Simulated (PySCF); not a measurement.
Gas-phase reaction: TiCl4 + 2 NH2 = TiCl4.NH3 + NH

Method: PySCF energies plus ideal-gas RRHO corrections (1 bar). † marks an energy on the PBE0/def2-TZVP geometry and frequencies; other levels use their own. CCSD(T) freezes the core. 6-31G* has spherical d functions here. Open shells (unrestricted): NH2 (multiplicity 2), NH (multiplicity 3); the rest are closed-shell singlets. Adducts (TiCl4.NH3) have no counterpoise correction, and HF, PBE, BLYP, B3LYP and PBE0 lack dispersion. TiCl4.NH3: computed as isolated molecules; such fragments, hydroxides, amides, oligomers or adducts are transient or little studied in the gas. CCSD(T) isn't extrapolated to the basis-set limit. The harmonic model lacks anharmonicity and excited electronic states, which grow with temperature; levels with a mode under 35 cm⁻¹ are left out. Soft modes under 120 cm⁻¹ make the harmonic entropy rough for TiCl4, TiCl4.NH3. Warning, large T1 diagnostic: TiCl4, TiCl4.NH3 (CCSD(T)/def2-SVP†).

ΔH° and ΔS° at 298 K: BLYP/def2-TZVP† -79 kJ, -150 J/K; CCSD(T)/def2-SVP† -149 kJ, -150 J/K; HF/6-31G* -150 kJ, -155 J/K; HF/def2-TZVP† -113 kJ, -150 J/K; M06-2X/def2-TZVP† -143 kJ, -150 J/K.

### Question
With the heat capacities included, give log10 K (1 bar) at 800, 1000, 1200, 2000, 2500 K from BLYP/def2-TZVP†, CCSD(T)/def2-SVP†, HF/6-31G*, HF/def2-TZVP†, M06-2X/def2-TZVP†.

### Answer
```csv
T (K),BLYP/def2-TZVP†,CCSD(T)/def2-SVP†,HF/6-31G*,HF/def2-TZVP†,M06-2X/def2-TZVP†
800,-2.5,2.1,1.8,-0.3,1.7
1000,-3.5,0.2,-0.1,-1.7,-0.1
1200,-4.0,-1.0,-1.3,-2.6,-1.3
2000,-5.1,-3.3,-3.6,-4.2,-3.4
2500,-5.3,-3.9,-4.2,-4.6,-4.0
```
